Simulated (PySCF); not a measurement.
Gas-phase reaction: 5 GeH4 + 3 GeCl2 = 2 GeHCl3 + 3 Ge2H6

Energies from PySCF, thermal terms from the rigid-rotor harmonic-oscillator model, ideal gas at 1 bar. † marks an energy on the PBE0/def2-TZVP geometry and frequencies; other levels use their own. CCSD(T) freezes the core. 6-31G* has spherical d functions here. All species are closed-shell singlets. Ge: all electrons, no relativistic terms. CCSD(T) isn't extrapolated to the basis-set limit.

ωB97X-V/def2-TZVP† gives ΔH°(298 K) = -232 kJ.

Question: What do HF/6-31G*, CCSD(T)/def2-TZVPP†, PBE0/def2-TZVP give?

Answer: HF/6-31G*: -170 kJ; CCSD(T)/def2-TZVPP†: -244 kJ; PBE0/def2-TZVP: -209 kJ. For scale, ΔH°(298 K) is -232 kJ at this level, -183 kJ at ωB97M-V/def2-TZVP†, and runs from -274 to -33 kJ over the 19 levels computed.
